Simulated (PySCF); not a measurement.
Gas-phase reaction: 2 SiHCl → SiCl₂ + SiH₂

Method: PySCF energies plus ideal-gas RRHO corrections (1 bar). † marks an energy on the PBE0/def2-TZVP geometry and frequencies; other levels use their own. 6-31G* has spherical d functions here. All species are closed-shell singlets. SiHCl: computed as isolated molecules; such fragments, hydroxides, amides, oligomers or adducts are transient or little studied in the gas.

M06-2X/def2-TZVP† gives ΔH°(298 K) = -13 kJ.

### Question
What do PBE/def2-TZVP†, PBE0/def2-TZVP, HF/6-31G* give?

### Answer
PBE/def2-TZVP†: -14 kJ; PBE0/def2-TZVP: -14 kJ; HF/6-31G*: -7 kJ. For scale, ΔH°(298 K) is -13 kJ at this level, -16 kJ at ωB97M-V/def2-TZVP†, and runs from -17 to 15 kJ over the 20 levels computed.
